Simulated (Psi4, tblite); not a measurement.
Two rigid molecules brought together: C4H4S ··· COS (SMILES c1ccsc1 and O=C=S). Monomers: optimised at B3LYP-D3(BJ) (def2-TZVP), held rigid. Orientation: lowest of the rigid-body minima from ten starts at GFN2-xTB. Only R, the distance of the centres of mass, is varied, so the lowest point isn't the relaxed dimer. The table gives interaction energies.

```tsv
R / Å	A	B
2.86	0.81	6.92
3.05	-1.76	1.61
3.19	-2.57	-0.46
3.43	-2.94	-1.98
3.65	-2.76	-2.24
3.83	-2.49	-2.11
4.11	-2.02	-1.71
4.40	-1.55	-1.30
4.91	-0.92	-0.77
5.63	-0.41	-0.37
6.61	-0.13	-0.15
7.95	-0.01	-0.06
```

Energies in kcal/mol.

Q: Assign the columns to these levels of theory: GFN2-xTB run with tblite; SAPT0/jun-cc-pVDZ, frozen core in Psi4.

A: A is GFN2-xTB; B is SAPT0/jun-cc-pVDZ.
